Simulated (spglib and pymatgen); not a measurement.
**LiTiPO₅ structure problem**

Space group P-1 (No. 2); a = 6.881 Å, b = 7.105 Å, c = 7.857 Å, α = 90.63°, β = 91.41°, γ = 116.91°

| atom | site | symmetry | x | y | z |
|---|---|---|---|---|---|
| Li | 2i | 1 | 0.6898 | 0.1896 | 0.5629 |
| Li | 2i | 1 | 0.2120 | 0.2899 | 0.0627 |
| Ti | 2i | 1 | 0.2468 | 0.0136 | 0.7611 |
| Ti | 2i | 1 | 0.2457 | 0.5123 | 0.7396 |
| P | 2i | 1 | 0.2701 | 0.2394 | 0.4047 |
| P | 2i | 1 | 0.2303 | 0.7526 | 0.0955 |
| O | 2i | 1 | 0.5535 | 0.0897 | 0.8208 |
| O | 2i | 1 | 0.2707 | 0.2613 | 0.8303 |
| O | 2i | 1 | 0.7678 | 0.2576 | 0.3297 |
| O | 2i | 1 | 0.3543 | 0.1146 | 0.5189 |
| O | 2i | 1 | 0.2427 | 0.4072 | 0.5101 |
| O | 2i | 1 | 0.8611 | 0.1319 | 0.0210 |
| O | 2i | 1 | 0.4242 | 0.3439 | 0.2594 |
| O | 2i | 1 | 0.7469 | 0.4202 | 0.0083 |
| O | 2i | 1 | 0.0805 | 0.6562 | 0.2448 |
| O | 2i | 1 | 0.0548 | 0.0873 | 0.3176 |

Question: Which reflections appear in the electron diffraction pattern down [211]?

Answer: one of each Friedel pair, out to 0.82 1/Å (kinematic intensities, thin crystal, no double diffraction; above 0.5 % of the strongest):

| hkl | g (1/Å) | d (Å) | I (%) |
|---|---|---|---|
| 1 -1 -1 | 0.210 | 4.766 | 19 |
| 0 2 -2 | 0.401 | 2.496 | 51 |
| 2 -2 -2 | 0.420 | 2.383 | 1.3 |
| 1 -3 1 | 0.442 | 2.261 | 3.0 |
| 1 1 -3 | 0.462 | 2.163 | 61 |
| 2 -1 -3 | 0.475 | 2.107 | 0.8 |
| 2 -4 0 | 0.564 | 1.772 | 100 |
| 2 0 -4 | 0.596 | 1.679 | 3.8 |
| 0 3 -3 | 0.601 | 1.664 | 1.4 |
| 1 -4 2 | 0.626 | 1.598 | 0.5 |
| 3 -3 -3 | 0.629 | 1.589 | 8.9 |
| 3 -4 -2 | 0.650 | 1.538 | 1.6 |
| 2 -5 1 | 0.714 | 1.400 | 1.0 |
| 2 1 -5 | 0.751 | 1.331 | 1.1 |
| 3 -1 -5 | 0.764 | 1.309 | 34 |
| 1 -5 3 | 0.817 | 1.223 | 24 |

Coordinates from mp-559441 of the Materials Project (computed, not measured). Worked out with spglib and pymatgen to 0.01 Å.
